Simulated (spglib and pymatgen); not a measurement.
Space group Pnma (No. 62); a = 7.277 Å, b = 6.930 Å, c = 5.496 Å, α = β = γ = 90.00°

```json
[
 {"atom": "Ho", "site": "4c", "symmetry": ".m.", "x": "0.0285", "y": "0.2500", "z": "0.6423"},
 {"atom": "Si", "site": "4c", "symmetry": ".m.", "x": "0.3777", "y": "0.2500", "z": "0.3577"},
 {"atom": "Pd", "site": "8d", "symmetry": "1", "x": "0.1777", "y": "0.0518", "z": "0.0932"}
]
```

Task: What layers does a cut along (110) meet, and what is the surface unit cell?

Result: Surface mesh 5.496 Å × 10.049 Å, angle 90.0°, area 55.23 Å². The stacking repeats (up to a lateral shift) every 5.018 Å. Layers (atoms within 0.1 Å grouped), per mesh:

```csv
layer,height (Å),atoms,gap to next (Å)
1,0.00,Pd Si,0.50
2,0.50,Ho Pd,0.25
3,0.75,Pd Ho,0.50
4,1.24,Si Pd,1.27
5,2.51,Pd Si,0.50
6,3.01,Ho Pd,0.25
7,3.25,Pd Ho,0.50
8,3.75,Si Pd,1.27
```

Structure: Materials Project mp-1105686, relaxed with DFT. (spglib and pymatgen; tolerance 0.01 Å.)
